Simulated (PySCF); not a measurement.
Gas-phase reaction: SiH2 + SiHCl3 = H3SiSiCl3

Computed with PySCF (xtb for GFN2) and rigid-rotor harmonic-oscillator thermochemistry at 1 bar. † marks an energy on the PBE0/def2-TZVP geometry and frequencies; other levels use their own. MP2 freezes the core. 6-31G* has spherical d functions here. All species are closed-shell singlets. H3SiSiCl3: computed as isolated molecules; such fragments, hydroxides, amides, oligomers or adducts are transient or little studied in the gas. MP2 isn't extrapolated to the basis-set limit; its ΔH°(298 K) is -227.1 kJ in def2-SVP and -236.6 kJ in def2-TZVPP. The harmonic model lacks anharmonicity and excited electronic states, which grow with temperature; levels with a mode under 35 cm⁻¹ are left out. Internal rotation in H3SiSiCl3 is treated as a harmonic vibration of one conformer, which makes the entropy rough.

ΔH° and ΔS° at 298 K: BLYP/def2-TZVP† -202 kJ, -145 J/K; GFN2-xTB -174 kJ, -132 J/K; HF/6-31G* -198 kJ, -150 J/K; MP2/def2-SVP† -227 kJ, -145 J/K; PBE/def2-TZVP† -236 kJ, -145 J/K; PBE0/def2-QZVP† -239 kJ, -145 J/K.

Task: With the heat capacities included, give log10 K (1 bar) at 500, 800, 1000, 1400, 2000 K from BLYP/def2-TZVP†, GFN2-xTB, HF/6-31G*, MP2/def2-SVP†, PBE/def2-TZVP†, PBE0/def2-QZVP†.

Result: 
```json
[
 {"T (K)": "500", "BLYP/def2-TZVP†": "13.6", "GFN2-xTB": "11.3", "HF/6-31G*": "12.9", "MP2/def2-SVP†": "16.2", "PBE/def2-TZVP†": "17.1", "PBE0/def2-QZVP†": "17.5"},
 {"T (K)": "800", "BLYP/def2-TZVP†": "5.8", "GFN2-xTB": "4.7", "HF/6-31G*": "5.3", "MP2/def2-SVP†": "7.4", "PBE/def2-TZVP†": "8.0", "PBE0/def2-QZVP†": "8.2"},
 {"T (K)": "1000", "BLYP/def2-TZVP†": "3.3", "GFN2-xTB": "2.5", "HF/6-31G*": "2.8", "MP2/def2-SVP†": "4.6", "PBE/def2-TZVP†": "5.0", "PBE0/def2-QZVP†": "5.2"},
 {"T (K)": "1400", "BLYP/def2-TZVP†": "0.4", "GFN2-xTB": "0.1", "HF/6-31G*": "0.0", "MP2/def2-SVP†": "1.3", "PBE/def2-TZVP†": "1.7", "PBE0/def2-QZVP†": "1.8"},
 {"T (K)": "2000", "BLYP/def2-TZVP†": "-1.6", "GFN2-xTB": "-1.7", "HF/6-31G*": "-2.0", "MP2/def2-SVP†": "-1.0", "PBE/def2-TZVP†": "-0.8", "PBE0/def2-QZVP†": "-0.7"}
]
```
